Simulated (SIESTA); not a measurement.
Input and output of a self-consistent single point for KF (Fm-3m, 2 atoms in the cell) (SIESTA).

Level of theory: LDA PW92, numerical atomic orbitals DZP, PseudoDojo LDA standard norm-conserving potentials (rewritten from UPF to PSML) in SIESTA.

```
CELL_PARAMETERS angstrom
      0.00000     2.67500     2.67500
      2.67500     0.00000     2.67500
      2.67500     2.67500     0.00000
ATOMIC_POSITIONS crystal
  K  0.00000 0.00000 0.00000
  F  0.50000 0.50000 0.50000
```

Reference input (self-consistent single point, DFT, GGA PBE, numerical atomic orbitals DZP, PseudoDojo PBE standard norm-conserving potentials (rewritten from UPF to PSML)): XC.functional = GGA; XC.authors = PBE; potentials = PseudoDojo PBE standard; PAO.BasisSize = DZP; PAO.EnergyShift = 0.01 Ry; MeshCutoff = 350 Ry; kgrid.MonkhorstPack = 9 9 9; OccupationFunction = FD; ElectronicTemperature = 116.05 K; MaxSCFIterations = 150; SCF.Mixer.Method = Pulay; SCF.Mixer.Weight = 0.1. This run's input differs from it in these lines:

```diff
@@ -1,2 +1,2 @@
-# files in the folder: K.psml F.psml (PseudoDojo PBE standard)
+# files in the folder: K.psml F.psml (PseudoDojo LDA standard)
 SystemName  KF
@@ -22,4 +22,4 @@
 
-XC.functional                GGA
-XC.authors                   PBE
+XC.functional                LDA
+XC.authors                   PW92
 PAO.BasisSize                DZP
```

Output (repeated stretches shortened):

```
        iscf     Eharris(eV)        E_KS(eV)     FreeEng(eV)     dDmax    Ef(eV) dHmax(eV)
   scf:    1    -1482.469417    -1483.451196    -1483.451196  0.610092-10.652012  7.233354
   scf:    2    -1484.182930    -1483.832954    -1483.832954  0.064380 -7.098992  5.441599
   scf:    3    -1484.471559    -1484.347605    -1484.347605  0.286628 -4.349277  0.774812
   scf:    4    -1483.392255    -1484.025096    -1484.025096  0.294857 -4.720407  4.556557
   scf:    5    -1484.553350    -1484.354057    -1484.354057  0.184449 -4.953006  1.093338
   scf:    6    -1484.349497    -1484.351797    -1484.351797  0.003570 -4.950321  1.154052
   [... lines left out ...]
mix: Pulay -- inversion failed, > SVD [rank/size] 4 / 6
   scf:    8    -1484.373709    -1484.373709    -1484.373709  0.000533 -4.948202  0.002027
mix: Pulay -- inversion failed, > SVD [rank/size] 4 / 7
   scf:    9    -1484.373710    -1484.373710    -1484.373710  0.000022 -4.948092  0.001646
mix: Pulay -- inversion failed, > SVD [rank/size] 4 / 7
   scf:   10    -1484.373709    -1484.373710    -1484.373710  0.000147 -4.947999  0.001093
mix: Pulay -- inversion failed, > SVD [rank/size] 3 / 7
   scf:   11    -1484.373710    -1484.373710    -1484.373710  0.000085 -4.947127  0.000471
SCF Convergence by DM+H criterion
max |DM_out - DM_in|         :     0.0000849706
max |H_out - H_in|      (eV) :     0.0004713771
SCF cycle converged after 11 iterations

Using DM_out to compute the final energy and forces

siesta: E_KS(eV) =            -1484.3737

siesta: E_KS - E_eggbox =     -1484.3737

siesta: Atomic forces (eV/Ang):
     1    0.000000   -0.000000   -0.000000
     2    0.000000    0.000000    0.000000
   Tot    0.000000   -0.000000    0.000000
   Max    0.000000
   Res    0.000000    sqrt( Sum f_i^2 / 3N )
   Max    0.000000    constrained

Stress tensor Voigt[x,y,z,yz,xz,xy] (kbar):       58.50       58.50       58.50        0.00        0.00        0.00
(Free)E + p*V (eV/cell)    -1485.7715
Target enthalpy (eV/cell)    -1484.3737

siesta: Program's energy decomposition (eV):
siesta: FreeEng =     -1484.373710

   [... lines left out ...]
siesta: Cell volume =         38.282594 Ang**3
siesta:         -58.49855229        -58.49855229  kBar
   [... lines left out ...]
               2s      2s      2py     2pz     2px     2py     2pz     2px
               3Pdxy   3Pdyz   3Pdz2   3Pdxz   3Pdx2-y2
   2  7.493   1.880  -0.002   2.112   2.112   2.112  -0.242  -0.242  -0.242
              0.000   0.000   0.002   0.000   0.002

mulliken: Qtot =       16.000

Mulliken Atomic Populations:
Atom #   charge [q] valence [e]  Species
     1     0.492866    8.507134  K
     2    -0.492866    7.492866  F
 Total    -0.000000
```

The run converged in 11 iterations. Against the reference run the pressure goes from -1.36 to -5.85 GPa and the gap on the mesh goes from 5.486 to 5.043 eV.

The starting cell has typed, rounded lattice constants, without a prior relaxation at this level. Values carry the incompleteness of an atom-centred basis. The basis of the alkali or alkaline-earth atoms may lack their empty d shell, which can raise the gap. With a pressure of about -6 GPa the cell is away from its equilibrium volume at this level.
